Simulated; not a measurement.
**Quick settings and what they miss: TiAl3 (P1, 4 atoms in the cell)**

Self-consistent single point.

```
CELL_PARAMETERS angstrom
      3.95567     0.00000     0.00000
      0.00000     3.95567     0.00000
      0.00000     0.00000     3.95567
ATOMIC_POSITIONS crystal
  Ti 0.98862 0.99962 0.00258
  Al 0.51477 0.49792 0.00116
  Al 0.99814 0.50484 0.50329
  Al 0.49847 0.99762 0.49297
```

Level of theory: PBEsol, harder PAW files (source: dft) made with PBE (plane waves).

Base settings: basis.ecutwfc = 900 eV; kpoints.mp_grid.grid = 8 8 8; hamiltonian.xc = pbesol; hamiltonian.pseudopotentials = {kind: paw, source: dft}; scf.occupations.method = cold; scf.occupations.width = 0.2 eV.

Tight run (finer mesh or higher cutoff; not a proven limit): basis.ecutwfc: 900 eV → 1260 eV; kpoints.mp_grid.grid: 8 8 8 → 11 11 11; scf.convergence.dr2_threshold: default (1e-07 eV) → 1e-09 eV. It gave Fermi level (on the code's own zero) 12.04 eV; pressure -0.34 GPa; largest force (vector length) 0.634 eV/Å.

Quick runs, as changes from the base:
- A: the base itself
- B: basis.ecutwfc: 900 eV → 450 eV; kpoints.mp_grid.grid: 8 8 8 → 2 2 2; scf.occupations.method: cold → gaussian; scf.occupations.width: 0.2 eV → 0.5 eV
- C: basis.ecutwfc: 900 eV → 450 eV; kpoints.mp_grid.grid: 8 8 8 → 4 4 4; scf.convergence.dr2_threshold: default (1e-07 eV) → 0.0001 eV
- D: basis.ecutwfc: 900 eV → 720 eV; kpoints.mp_grid.grid: 8 8 8 → 6 6 6; hamiltonian.xc: pbesol → lda; kpoints.mp_grid.shift: default → 0.5 0.5 0.5 [LDA (PW92)]
- E: kpoints.mp_grid.grid: 8 8 8 → 4 4 4; hamiltonian.xc: pbesol → lda; scf.convergence.dr2_threshold: default (1e-07 eV) → 0.001 eV [LDA (PW92)]
- F: basis.ecutwfc: 900 eV → 630 eV; kpoints.mp_grid.grid: 8 8 8 → 4 4 4; scf.convergence.dr2_threshold: default (1e-07 eV) → 0.001 eV

Energies are extrapolated to zero smearing width, which holds to low order in the width alone.

Dashes: energy of D, E, another energy zero.

† marks runs with another functional, U, potentials or spin treatment: their distance from the tight run is not a convergence error alone.

The count of work is k-points × plane waves × bands × iterations; it is no time. 

Pressures in the table are the program's without its Pulay estimate, at a fixed set of plane waves; the tight run's value above holds the estimate.

The starting cell comes from a database of computed structures (which also holds hypothetical and non-ambient phases and stackings), without a prior relaxation at this level. Its atoms were displaced at random from the sites of space group no. 221. Spin polarisation is off.

```tsv
run	energy less tight (meV/atom)	pressure less tight (GPa)	largest miss in a force vector (eV/Å)	count of work / tight
A	-1.0	-0.03	0.006	0.19
B	1543.7	-69.61	0.211	0.0024
C	1142.4	-73.82	0.025	0.0069
D†	–	-3.46	0.047	0.062
E†	–	-3.07	0.047	0.019
F	7.3	-2.07	0.003	0.0094
```

Among the runs at the tight run's level, the energy misses run from 1.0 to 1543.7 meV/atom.

Keys are those of the program.
